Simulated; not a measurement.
**Quasi-harmonic thermodynamics of HfTe (hypothetical, Fm-3m)**

Wanted: α(T), C_P(T) and B(T) of HfTe (hypothetical) in the quasi-harmonic approximation. The crystal structure is hypothetical: it was made by swapping elements on a known structure type.

Program: an electronic-structure code. Level of theory: DFT PBEsol, scalar-relativistic, plane waves, PAW. Results are calculated unless marked as measured.

### 1. Starting point

Symmetry: Fm-3m, No. 225, cubic system. Conventional cell: a = 5.068 Å, b = 5.068 Å, c = 5.068 Å, α = 90.00°, β = 90.00°, γ = 90.00°. Hf has 6 Te at 2.53 Å nearest. Nearest to Te lie 6 Hf at 2.53 Å. Farther neighbours and most contacts between anions are not listed.

### 2. Probe on a coarse mesh

Before spending time, one coarse run tells the gap and the pressure of the starting cell.

Input file input.yaml:

```yaml
crystal:
  lattice:
    - [0.0, 2.5338, 2.5338]
    - [2.5338, 0.0, 2.5338]
    - [2.5338, 2.5338, 0.0]
  atoms:
    - { symbol: Hf, position: [0.0, 0.0, 0.0] }
    - { symbol: Te, position: [0.5, 0.5, 0.5] }
kpoints:
  mp_grid: { grid: [6, 6, 6] }
hamiltonian:
  xc: pbesol
scf:
  occupations: { method: gaussian, width: 0.1 }
output:
  forces: true
  stress: true
  eigenvalues: true
```

The run is started by

```bash
> dft run input.yaml --threads 4 --pin off --max-ram 8192MiB --backend cpu --events-out ev --progress --plain --runs-dir out
```

Numbers of over 12 decimals in the logs are rounded to 6 here.

Output:

```text
Engine: dft, x86_64-unknown-linux-gnu
Pseudopotentials: kind: paw
Pseudopotential: Hf, paw, valence charge 26, recommended cutoff 420 eV (normal), Hf.paw
Pseudopotential: Te, paw, valence charge 16, recommended cutoff 420 eV (normal), Te.paw
Functional definition: PBEsol
  exchange = pbesol_x
  correlation = pbesol_c
Crystal: 2 atoms, lattice volume = 32.535 Å³
Basis set: ecut = 420 eV, 609 PW (Γ), exchange–correlation on 48×48×48 points (8 copies of the dense FFT grid, shifted against one another)
Bands: 26, of which v1, the nominal top of the filled ones, is band 21 counted from 1 (20 counted from 0)
Symmetry: 48 space group operations
Space group: Fm-3m (ITA 225), of the structure as read, at distance tolerance 3.2e-5 Å
k-points: 16 of 216
Non-local potential: Hf, projectors of the file, l = 0: 3, l = 1: 2, l = 2: 2, l = 3: 3
Non-local potential: Te, projectors of the file, l = 0: 2, l = 1: 2, l = 2: 2, l = 3: 2
PAW form: soft (Blöchl's): semilocal exchange-correlation on the pseudo side does not see the compensation charge
PAW frozen core: Hf, regenerated for the run's functional, and the local potential with it (the file was generated under x = pbe(κ = 0.804, μ = 0.219515), c = pbe(β = 0.066725))
PAW frozen core: Te, regenerated for the run's functional, and the local potential with it (the file was generated under x = pbe(κ = 0.804, μ = 0.219515), c = pbe(β = 0.066725))
PAW one-centre angular grid: Hf, 590 points (default); XC on 64 Gauss nodes
PAW one-centre angular grid: Te, 590 points (default); XC on 64 Gauss nodes
Initial density: superposition of atomic densities (neutral atoms: chi_scale 0, normalization atom), corrected by the library's trained network
Initial wavefunctions: pseudopotential atomic-orbital guess
Functional: x = pbesol(κ = 0.804, μ = 0.123457), c = pbesol(β = 0.046)
SCF iter   1: F=—  HF=-22497.064845 eV  |F-HF|=—  |Δ(HF+E_count)|=         —  Δρ=8.31e-3  dr2=2.16e-2  ethr=1.77e-3  ⟨swp⟩=5.2  Hψ=1638  notcnv=0
preconditioner: auto → none  [insulator: Δε(μ)=0.245 eV  Ē_g=23.946 eV  σ=0.100 eV  W_gap=0.60  n_scr=14 (ndim 8)  ℏωp=41.2 eV  f_vac=0.000  D(μ)=1.63/eV (n_scr^D=14)  ε∞_Penn≈4.0]
SCF iter   2: F=—  HF=-22497.059384 eV  |F-HF|=—  |Δ(HF+E_count)|=   5.46e-3  Δρ=3.98e-3  dr2=2.86e-3  ethr=5.13e-5  ⟨swp⟩=2.0  Hψ=865  notcnv=0  defer=9
SCF iter   3: F=—  HF=-22497.058784 eV  |F-HF|=—  |Δ(HF+E_count)|=   6.01e-4  Δρ=1.95e-3  dr2=4.53e-4  ethr=6.80e-6  ⟨swp⟩=2.0  Hψ=750  notcnv=0  defer=9
SCF iter   4: F=—  HF=-22497.058810 eV  |F-HF|=—  |Δ(HF+E_count)|=   2.68e-5  Δρ=6.11e-4  dr2=4.97e-5  ethr=1.08e-6  ⟨swp⟩=3.0  Hψ=861  notcnv=0  defer=9
SCF iter   5: F=—  HF=-22497.058798 eV  |F-HF|=—  |Δ(HF+E_count)|=   1.25e-5  Δρ=8.38e-5  dr2=9.01e-7  ethr=1.18e-7  ⟨swp⟩=2.1  Hψ=664  notcnv=0  defer=9
SCF iter   6: F=-22497.058799 eV  HF=-22497.058799 eV  |F-HF|=1.63e-8  |Δ(HF+E_count)|=   6.03e-7  Δρ=1.14e-5  dr2=1.53e-8  ethr=2.38e-10  ⟨swp⟩=7.4  Hψ=1948  notcnv=0
SCF 1 converged in 6 iterations: F = -22497.058799 eV  dr2 = 1.53e-8
  greatest PAW one-centre occupation: 0.999 electrons in one spin orbital (limit 2), on the Te atom at site 1 (counted from 0), in its partial waves of l = 2
SCF converged after 6 iterations
Free energy (F): -22497.058799 eV
Harris-Foulkes:  -22497.058799 eV  (|F-HF|=1.63e-8)
Internal energy: -22497.050912 eV  (E = F + TS)
E sigma→0 (E₀):  -22497.054855 eV
Entropy (-TS):   -0.007887 eV (-3.943 meV/atom)
Fermi energy:    26.311449 eV
--- Per-component energies (eV) ---
  E_band       = 157.324190
  E_kinetic    = 636.765024
  E_local      = -5226.030605  (includes V_loc(G=0)·N_el)
  E_nonlocal   = -1542.764430
  E_hartree    = 2822.858209
  E_xc         = -433.115521
  E_vxc        = -386.198404  (∫ρ·V_xc dr)
  E_paw        = -11397.229875  (= ΣΔE_a)
  E_vpaw       = 1029.832041  (= ΣTr[D̂ρ^β])
  E_aug_tail   = -0.000222  (compensation charges beyond the density's cutoff)
  E_ewald      = -7359.159399
  E_core_change = 1.625907  (= ΣΔE_core)
  E_smearing   = -0.007887  (= −TS)
  E_closure    = -0.000000  (closes the sum)
  Σ components = -22497.058799   (vs F -22497.058799, Δ=0.00e0)
--- Forces (eV/Å), atoms counted from 1 ---
  atom   1  Hf    -0.00000000    -0.00000000    -0.00000000
  atom   2  Te     0.00000000    -0.00000000     0.00000000
  max |Σ_I F_I| component: 1.23e-29 eV/Å
--- Stress (GPa, compression-positive) ---
       87.425787       0.000000      -0.000000
       -0.000000      87.425787      -0.000000
       -0.000000       0.000000      87.425787
  P = ⅓ Tr σ = 87.4258 GPa (874.258 kbar)
--- Band table (eV; the first three rows and the last of 16) ---
  k-point 0: bands = [... 17 lower, 24.1619, 24.1619, 24.1619, 25.0747, 25.0747, 25.0747, 25.5293, 25.5293, ... 1 higher]
  k-point 1: bands = [... 17 lower, 21.5096, 22.3667, 22.3667, 24.9073, 24.9073, 25.8118, 28.8022, 28.8022, ... 1 higher]
  k-point 2: bands = [... 17 lower, 18.2400, 20.6097, 20.6097, 26.3259, 26.3259, 26.4302, 31.3306, 32.4919, ... 1 higher]
  k-point 15: bands = [... 17 lower, 19.3426, 20.1009, 20.1642, 25.0898, 27.5306, 27.9925, 29.0859, 30.2825, ... 1 higher]
```

It took 0.47 s on 4 threads of Intel Xeon Platinum 8375C at 2.90GHz (Ice Lake), shared host; peak memory 0.38 GiB; 1.1 s of CPU time.

This step gave:

- pressure: 87.43 GPa
- volume per atom: 16.27 Å³
- gap on the k-mesh: 0 eV

The start is under 87 GPa at this level and looks like a metal on this mesh.

### 3. A loose first relaxation

The start is far from rest, so a relaxation with loose thresholds first brings it near the minimum.

input.yaml: that of step 2 with these lines changed.

```diff
@@ -18 +18,6 @@
   eigenvalues: true
+relax:
+  adjacent_minimum: "off"
+  f_tol: 0.05
+  max_steps: 80
+  cell: { stress_tol: 0.5 }
```

Output:

```text
[...]
Crystal: 2 atoms, lattice volume = 32.535 Å³
Basis set: ecut = 420 eV, 609 PW (Γ), exchange–correlation on 48×48×48 points (8 copies of the dense FFT grid, shifted against one another)
Bands: 26, of which v1, the nominal top of the filled ones, is band 21 counted from 1 (20 counted from 0)
Symmetry: 48 space group operations
[...]
k-points: 16 of 216
[...]
SCF iter   1: F=—  HF=-22497.064846 eV  |F-HF|=—  |Δ(HF+E_count)|=         —  Δρ=8.31e-3  dr2=2.16e-2  ethr=1.77e-3  ⟨swp⟩=5.2  Hψ=1638  notcnv=0
[...]
SCF iter   6: F=-22497.058799 eV  HF=-22497.058799 eV  |F-HF|=1.63e-8  |Δ(HF+E_count)|=   6.03e-7  Δρ=1.14e-5  dr2=1.53e-8  ethr=2.38e-10  ⟨swp⟩=7.4  Hψ=1948  notcnv=0
SCF 1 converged in 6 iterations: F = -22497.058799 eV  dr2 = 1.53e-8
[...]
relax step   1: F+E_penalty+E_count = -22497.05879859 eV  Δ(F+E_penalty+E_count) = +0.000e0 eV  max|allowed force component| = 8.467e-29 eV/Å  Δτ_max = 0.0000 Å  P = +87.426 GPa  Ω = 32.535 Å³  (6 SCF iters, dr2 threshold 1.00e-7 eV, accepted)
Crystal: 2 atoms, lattice volume = 37.529 Å³
Basis set: ecut = 420 eV, 725 PW (Γ), exchange–correlation on 48×48×48 points (8 copies of the dense FFT grid, shifted against one another)
[...]
iter 1 solved again at ethr=2.45e-4 eV; its pass at ethr=3.10e-3 eV (dr2=1.03e-1 eV) is discarded
[...]
SCF iter   6: F=-22498.972257 eV  HF=-22498.972257 eV  |F-HF|=9.38e-8  |Δ(HF+E_count)|=   4.11e-6  Δρ=1.96e-5  dr2=1.39e-7  ethr=4.76e-10  ⟨swp⟩=4.8  Hψ=2100  notcnv=0
SCF 2 converged in 6 iterations: F = -22498.972257 eV  dr2 = 1.39e-7
relax step   2: F+E_penalty+E_count = -22498.97225722 eV  Δ(F+E_penalty+E_count) = -1.913e0 eV  max|allowed force component| = 5.417e-29 eV/Å  Δτ_max = 0.0000 Å  P = +40.341 GPa  Ω = 37.529 Å³  energy of the carried Pulay correction = -2.456e-3 eV  (6 SCF iters, dr2 threshold 2.00e-7 eV, accepted)
Crystal: 2 atoms, lattice volume = 43.021 Å³
Basis set: ecut = 420 eV, 869 PW (Γ), exchange–correlation on 48×48×48 points (8 copies of the dense FFT grid, shifted against one another)
[...]
SCF iter   6: F=-22499.824751 eV  HF=-22499.824751 eV  |F-HF|=1.98e-7  |Δ(HF+E_count)|=   1.69e-6  Δρ=3.29e-5  dr2=1.85e-7  ethr=4.76e-10  ⟨swp⟩=4.4  Hψ=2066  notcnv=0
SCF 3 converged in 6 iterations: F = -22499.824751 eV  dr2 = 1.85e-7
relax step   3: F+E_penalty+E_count = -22499.82475101 eV  Δ(F+E_penalty+E_count) = -8.525e-1 eV  max|allowed force component| = 5.180e-29 eV/Å  Δτ_max = 0.0000 Å  P = +12.503 GPa  Ω = 43.021 Å³  energy of the carried Pulay correction = -4.786e-3 eV  (6 SCF iters, dr2 threshold 2.00e-7 eV, accepted)
[...]
relax step   4: F+E_penalty+E_count = -22499.96510000 eV  Δ(F+E_penalty+E_count) = -1.403e-1 eV  max|allowed force component| = 1.144e-29 eV/Å  Δτ_max = 0.0000 Å  P = +2.888 GPa  Ω = 46.041 Å³  energy of the carried Pulay correction = -5.931e-3 eV  (6 SCF iters, dr2 threshold 2.00e-7 eV, accepted)
[...]
relax step   5: F+E_penalty+E_count = -22499.97408064 eV  Δ(F+E_penalty+E_count) = -8.981e-3 eV  max|allowed force component| = 1.112e-29 eV/Å  Δτ_max = 0.0000 Å  P = -0.269 GPa  Ω = 47.214 Å³  energy of the carried Pulay correction = -6.354e-3 eV  (5 SCF iters, dr2 threshold 2.00e-7 eV, accepted)
[...]
relax step   6: F+E_penalty+E_count = -22500.00178956 eV  Δ(F+E_penalty+E_count) = -2.771e-2 eV  max|allowed force component| = 8.086e-30 eV/Å  Δτ_max = 0.0000 Å  P = +0.946 GPa  Ω = 47.214 Å³  stress off target by 9.46e-1 GPa  SCF on the basis re-selected at this cell (its energy is not comparable with the rows above)  (6 SCF iters)
[...]
relax step   7: F+E_penalty+E_count = -22500.00294425 eV  Δ(F+E_penalty+E_count) = -1.155e-3 eV  max|allowed force component| = 4.286e-29 eV/Å  Δτ_max = 0.0000 Å  P = +0.158 GPa  Ω = 47.575 Å³  energy of the carried Pulay correction = -8.307e-5 eV  (4 SCF iters, dr2 threshold 2.00e-7 eV, accepted)
[...]
SCF iter   3: F=-22500.003001 eV  HF=-22500.003001 eV  |F-HF|=9.28e-10  |Δ(HF+E_count)|=   1.37e-8  Δρ=1.44e-6  dr2=1.23e-9  ethr=4.76e-12  ⟨swp⟩=4.2  Hψ=2070  notcnv=0
SCF 8 converged in 3 iterations: F = -22500.003001 eV  dr2 = 1.23e-9
relax step   8: F+E_penalty+E_count = -22500.00300139 eV  Δ(F+E_penalty+E_count) = -5.714e-5 eV  max|allowed force component| = 2.245e-29 eV/Å  Δτ_max = 0.0000 Å  P = +0.157 GPa  Ω = 47.575 Å³  stress off target by 1.57e-1 GPa  SCF on the basis re-selected at this cell (its energy is not comparable with the rows above)  (3 SCF iters)
[...]
SCF converged after 3 iterations
Free energy (F): -22500.003001 eV
[...]
Internal energy: -22500.000894 eV  (E = F + TS)
E sigma→0 (E₀):  -22500.001948 eV
Entropy (-TS):   -0.002107 eV (-1.054 meV/atom)
Fermi energy:    17.438692 eV
[...]
--- Stress (GPa, compression-positive) ---
        0.157313      -0.000000      -0.000000
       -0.000000       0.157313      -0.000000
       -0.000000      -0.000000       0.157313
  P = ⅓ Tr σ = 0.1573 GPa (1.573 kbar)
--- Band table (eV; the first three rows and the last of 16) ---
  k-point 0: bands = [... 17 lower, 15.3117, 15.3117, 15.3117, 16.2908, 16.2908, 16.2908, 16.9071, 16.9071, ... 1 higher]
  k-point 1: bands = [... 17 lower, 13.1414, 14.0657, 14.0657, 16.7321, 16.7321, 16.8187, 18.5959, 18.5959, ... 1 higher]
  k-point 2: bands = [... 17 lower, 10.7122, 12.9518, 12.9518, 17.3687, 17.6885, 17.6885, 20.8735, 21.0185, ... 1 higher]
  k-point 15: bands = [... 17 lower, 11.5309, 12.1773, 12.3890, 16.4826, 17.5758, 18.6203, 19.2945, 19.4709, ... 1 higher]
--- Relaxed structure (6 steps of the walk, 6 accepted, 2 SCFs on fresh bases) ---
  F+E_penalty+E_count = -22500.00300139 eV   max|allowed force component| = 2.245e-29 eV/Å   (the final SCF, on the basis selected at the relaxed cell)
  cell:  # Å, volume = 47.5755 Å³
    - [0, 2.875970, 2.875970]
    - [2.875970, 0, 2.875970]
    - [2.875970, 2.875970, 0]
  atoms:
    - { symbol: Hf, position: [0, 0, 0] }
    - { symbol: Te, position: [0.500000, 0.500000, 0.500000] }
```

It took 2.8 s on 4 threads; peak memory 0.43 GiB; 8 s of CPU time.

The steps of the relaxation:

| step | energy less that of the first step (eV) | largest force component (eV/Å) | pressure (GPa) | volume (Å³) |
| --- | --- | --- | --- | --- |
| 1 | 0.0000 | 0.0000 | 87.43 | 32.53 |
| 2 | -1.9135 | 0.0000 | 40.34 | 37.53 |
| 3 | -2.7660 | 0.0000 | 12.50 | 43.02 |
| 4 | -2.9063 | 0.0000 | 2.89 | 46.04 |
| 5 | -2.9153 | 0.0000 | -0.27 | 47.21 |
| 6* | -2.9430 | 0.0000 | 0.95 | 47.21 |
| 7 | -2.9441 | 0.0000 | 0.16 | 47.58 |
| 8* | -2.9442 | 0.0000 | 0.16 | 47.58 |

Relaxation steps marked * repeat the geometry before them on a plane-wave basis chosen anew for their cell, so energy and pressure can jump there.

Forces are held to the 48 operations that the run works with; a distortion that breaks them can't arise in this run.

| cell as run | before | after | change |
| --- | --- | --- | --- |
| a (Å) | 3.583 | 4.067 | +13.5 % |
| b (Å) | 3.583 | 4.067 | +13.5 % |
| c (Å) | 3.583 | 4.067 | +13.5 % |
| volume (Å³/atom) | 16.27 | 23.79 | +46.2 % |

The relaxed structure:

```
Hf Te
1.0
     0.00000    2.87597    2.87597
     2.87597    0.00000    2.87597
     2.87597    2.87597    0.00000
Hf Te
1 1
Direct
  0.00000 0.00000 0.00000
  0.50000 0.50000 0.50000
```

This step gave:

```yaml
pressure: 0.1573 GPa
volume_per_atom: 23.79 Å³
```

The relaxation ends with a pressure of 0.16 GPa.

### 4. Finding the static equilibrium

Phonons are second derivatives about a minimum, so cell and atoms are relaxed first, inside the symmetry of the start.

input.yaml, the sections that differ from step 3:

```yaml
crystal:
  lattice:
    - [0.0, 2.8759704727, 2.8759704727]
    - [2.8759704727, 0.0, 2.8759704727]
    - [2.8759704727, 2.8759704727, 0.0]
  atoms:
    - { symbol: Hf, position: [0.0, 0.0, 0.0] }
    - { symbol: Te, position: [0.5, 0.5, 0.5] }
kpoints:
  mp_grid: { grid: [12, 12, 12] }
relax:
  adjacent_minimum: "off"
  f_tol: 0.005
  max_steps: 80
  cell: { stress_tol: 0.05 }
# hamiltonian, scf, output: as in step 3
```

Output:

```text
[...]
Crystal: 2 atoms, lattice volume = 47.575 Å³
Basis set: ecut = 420 eV, 941 PW (Γ), exchange–correlation on 60×60×60 points (8 copies of the dense FFT grid, shifted against one another)
Bands: 26, of which v1, the nominal top of the filled ones, is band 21 counted from 1 (20 counted from 0)
Symmetry: 48 space group operations
[...]
k-points: 72 of 1728
[...]
k-point 71: bands = [... 17 lower, 11.8529, 11.9021, 11.9021, 17.6487, 17.7137, 17.7137, 19.3476, 19.7498, ... 1 higher]
--- Relaxed structure (3 steps of the walk, 2 accepted, 1 SCFs on fresh bases) ---
[...]
cell:  # Å, volume = 47.5051 Å³
    - [0, 2.874551, 2.874551]
    - [2.874551, 0, 2.874551]
    - [2.874551, 2.874551, 0]
  atoms:
    - { symbol: Hf, position: [0, 0, 0] }
    - { symbol: Te, position: [0.500000, 0.500000, 0.500000] }
[key lines of the parts left out:]
SCF converged after 4 iterations
Free energy (F): -22499.991096 eV
Fermi energy:    17.423670 eV
P = ⅓ Tr σ = -0.0006 GPa (-0.006 kbar)
```

It took 4.1 s on 4 threads; peak memory 0.51 GiB; 14 s of CPU time.

Little changed from the start: no atom moved by 0.005 Å and no cell edge by 0.1 %.

This step gave:

```yaml
pressure: -6.37e-4 GPa
volume_per_atom: 23.75 Å³
```

### 5. Relaxing to small residual forces and stress

The relaxation is repeated with tighter thresholds on force and stress, since phonons are sensitive to what is left; a change of mesh or smearing in the input moves the cell too.

input.yaml, the sections that differ from step 4:

```yaml
crystal:
  lattice:
    - [0.0, 2.8745512173, 2.8745512173]
    - [2.8745512173, 0.0, 2.8745512173]
    - [2.8745512173, 2.8745512173, 0.0]
  atoms:
    - { symbol: Hf, position: [0.0, 0.0, 0.0] }
    - { symbol: Te, position: [0.5, 0.5, 0.5] }
scf:
  occupations: { method: methfessel_paxton, width: 0.15 }
relax:
  adjacent_minimum: "off"
  f_tol: 0.001
  max_steps: 60
  cell: { stress_tol: 0.01 }
# kpoints, hamiltonian, output: as in step 4
```

Output:

```text
[...]
Crystal: 2 atoms, lattice volume = 47.505 Å³
Basis set: ecut = 420 eV, 941 PW (Γ), exchange–correlation on 60×60×60 points (8 copies of the dense FFT grid, shifted against one another)
Bands: 26, of which v1, the nominal top of the filled ones, is band 21 counted from 1 (20 counted from 0)
Symmetry: 48 space group operations
[...]
k-points: 72 of 1728
[...]
k-point 71: bands = [... 17 lower, 11.8602, 11.9094, 11.9094, 17.6581, 17.7223, 17.7223, 19.3572, 19.7601, ... 1 higher]
--- Relaxed structure (3 steps of the walk, 2 accepted, 1 SCFs on fresh bases) ---
[...]
cell:  # Å, volume = 47.4838 Å³
    - [0, 2.874122, 2.874122]
    - [2.874122, 0, 2.874122]
    - [2.874122, 2.874122, 0]
  atoms:
    - { symbol: Hf, position: [0, 0, 0] }
    - { symbol: Te, position: [0.5, 0.5, 0.5] }
[key lines of the parts left out:]
SCF converged after 4 iterations
Free energy (F): -22499.987234 eV
Fermi energy:    17.432151 eV
P = ⅓ Tr σ = -0.0001 GPa (-0.001 kbar)
```

The job ended after 4.1 s (4 threads; peak memory 0.51 GiB; 14 s of CPU time).

Little changed from the start: no atom moved by 0.005 Å and no cell edge by 0.1 %.

Numbers from this step:

| Property | Result |
| --- | --- |
| pressure | -8.71e-5 GPa |
| volume per atom | 23.74 Å³ |

The residual pressure is -8.7e-5 GPa, small enough for phonons.

(Part 1 of 3 ends here.)

[Logs are printed without paths, hosts, clocks, repeated set-up lines and the standing remarks that a program may print on its own settings, such as how far it seeks lower states.]

[Hosts, paths, dates, database ids (printed as entryN), source tags and the programs' standing remarks are cut or masked in the printed files.]

[A step with changed settings may run another functional than the one named; its input shows which.]

[Pressures of single members of a volume series are the stress at the run's cutoff; with an incomplete basis they can lie off −dE/dV of the same runs, and they are not shown converged.]
